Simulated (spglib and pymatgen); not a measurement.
The cell below is in an arbitrary setting: basis, origin, orientation and order of atoms are not standard.

```yaml
crystal:
  lattice:
    - [0.00000, 5.52736, 0.00000]
    - [2.76368, -2.76368, -13.02591]
    - [0.00000, 5.52736, -26.05182]
  atoms:
    - { symbol: O, position: [0.89717, 0.71485, 0.23717] }
    - { symbol: O, position: [0.01427, 0.30325, 0.11237] }
    - { symbol: O, position: [0.51427, 0.30325, 0.61237] }
    - { symbol: O, position: [0.60447, 0.30325, 0.02217] }
    - { symbol: O, position: [0.23507, 0.90605, 0.39157] }
    - { symbol: O, position: [0.33787, 0.90605, 0.89157] }
    - { symbol: O, position: [0.63227, 0.70045, 0.99437] }
    - { symbol: O, position: [0.35307, 0.30325, 0.77357] }
    - { symbol: O, position: [0.78567, 0.69945, 0.74487] }
    - { symbol: O, position: [0.47017, 0.89165, 0.64877] }
    - { symbol: O, position: [0.85307, 0.30325, 0.27357] }
    - { symbol: O, position: [0.10277, 0.30325, 0.52387] }
    - { symbol: O, position: [0.58167, 0.90705, 0.14107] }
    - { symbol: O, position: [0.26457, 0.30325, 0.36207] }
    - { symbol: O, position: [0.76287, 0.30325, 0.86377] }
    - { symbol: O, position: [0.52947, 0.70045, 0.49437] }
    - { symbol: Rh, position: [0.18367, 0.30325, 0.44297] }
    - { symbol: Rh, position: [0.93367, 0.30325, 0.19297] }
    - { symbol: Rh, position: [0.43367, 0.30325, 0.69297] }
    - { symbol: Ru, position: [0.68367, 0.30325, 0.94297] }
    - { symbol: Sr, position: [0.25867, 0.30325, 0.86797] }
    - { symbol: Sr, position: [0.86007, 0.30325, 0.76657] }
    - { symbol: Sr, position: [0.50727, 0.30325, 0.11937] }
    - { symbol: Sr, position: [0.10867, 0.30325, 0.01797] }
    - { symbol: Sr, position: [0.00777, 0.30325, 0.61887] }
    - { symbol: Sr, position: [0.75867, 0.30325, 0.36797] }
    - { symbol: Sr, position: [0.35957, 0.30325, 0.26707] }
    - { symbol: Sr, position: [0.60867, 0.30325, 0.51797] }
```

Q: Determine the space group and list the independent atoms.

A: Tetragonal, point group -4, Pearson symbol tI56; the primitive cell holds 28 atoms. Sites, in one of the equivalent choices of origin:

Space group I-4 (No. 82); a = 5.5274 Å, b = 5.5274 Å, c = 26.0518 Å, α = 90.00°, β = 90.00°, γ = 90.00°

| atom | site | symmetry | x | y | z |
|---|---|---|---|---|---|
| Sr | 4f | 2.. | 0.0000 | 0.5000 | 0.0736 |
| Sr | 4f | 2.. | 0.5000 | 0.0000 | 0.0741 |
| Sr | 4e | 2.. | 0.0000 | 0.0000 | 0.3250 |
| Sr | 4e | 2.. | 0.0000 | 0.0000 | 0.1750 |
| Ru | 2c | -4.. | 0.0000 | 0.5000 | 0.2500 |
| Rh | 2d | -4.. | 0.5000 | 0.0000 | 0.2500 |
| Rh | 2b | -4.. | 0.0000 | 0.0000 | 0.5000 |
| Rh | 2a | -4.. | 0.0000 | 0.0000 | 0.0000 |
| O | 4f | 2.. | 0.0000 | 0.5000 | 0.1708 |
| O | 4f | 2.. | 0.5000 | 0.0000 | 0.1691 |
| O | 4e | 2.. | 0.0000 | 0.0000 | 0.4194 |
| O | 4e | 2.. | 0.0000 | 0.0000 | 0.0806 |
| O | 8g | 1 | 0.1986 | 0.3014 | 0.0000 |
| O | 8g | 1 | 0.1981 | 0.2058 | 0.2500 |

Structure: Materials Project mp-1218503, relaxed with DFT. (spglib and pymatgen; tolerance 0.01 Å.)
